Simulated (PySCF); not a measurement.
Gas-phase reaction: Ge₂O₂ + 2 O ⇌ 2 GeO₂

Computed with PySCF and rigid-rotor harmonic-oscillator thermochemistry at 1 bar. † marks an energy on the PBE0/def2-TZVP geometry and frequencies; other levels use their own. 6-31G* has spherical d functions here. Open shells (unrestricted): O (multiplicity 3); the rest are closed-shell singlets. Spin-orbit splitting is ignored; it lowers the true energy and changes the entropy of O. B3LYP is the form with VWN-RPA correlation. Ge: all electrons, no relativistic terms. Ge₂O₂, GeO₂: computed as isolated molecules; such fragments, hydroxides, amides, oligomers or adducts are transient or little studied in the gas.

ωB97X-V/def2-TZVP† gives ΔH°(298 K) = -348 kJ.

Problem. What do B3LYP/6-31G*, HF/6-31G*, BLYP/def2-TZVP† give?

Solution. B3LYP/6-31G*: -306 kJ; HF/6-31G*: 256 kJ; BLYP/def2-TZVP†: -470 kJ. For scale, ΔH°(298 K) is -348 kJ at this level, -331 kJ at ωB97M-V/def2-TZVP†, and runs from -1172 to 256 kJ over the 20 levels computed.
